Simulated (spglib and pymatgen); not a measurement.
Y₄CdNi in F-43m

Space group F-43m (No. 216); a = b = c = 13.543 Å, α = β = γ = 90.00°

```tsv
atom	site	symmetry	x	y	z
Y	16e	.3m	0.8491	0.8491	0.8491
Y	24f	2.mm	0.0000	0.0000	0.3107
Y	24g	2.mm	0.0632	0.2500	0.2500
Cd	16e	.3m	0.0805	0.0805	0.0805
Ni	16e	.3m	0.6425	0.6425	0.6425
```

### Question
Do the factor-group analysis of the Γ-point phonons.

### Answer
Point group -43m, 24 atoms in the primitive cell, 72 modes. Γ = 5A1 + 5E + 7T1 + 12T2. Acoustic: T2. IR active: 11T2. Raman active: 5A1 + 5E + 11T2. Silent: 7T1. (Labels as in phonopy's character tables, standard setting.)

### Question
Can this crystal be polar, piezoelectric or chiral, and how many independent tensor components has it?

### Answer
- Point group: -43m
- Centre of inversion: no
- Chiral (Sohncke) group: no
- Spontaneous polarisation: forbidden
- Dielectric tensor: 1 independent; non-zero ε11, ε22, ε33
- Piezoelectric tensor: 1 independent; non-zero d14, d25, d36
- Elastic tensor: 3 independent; non-zero C11, C12, C13, C22, C23, C33, C44, C55, C66

(Cartesian frame: a along x, b in the xy plane; Voigt indices.)

Coordinates from mp-1207794 of the Materials Project (computed, not measured). By spglib and pymatgen, symprec 0.01 Å.
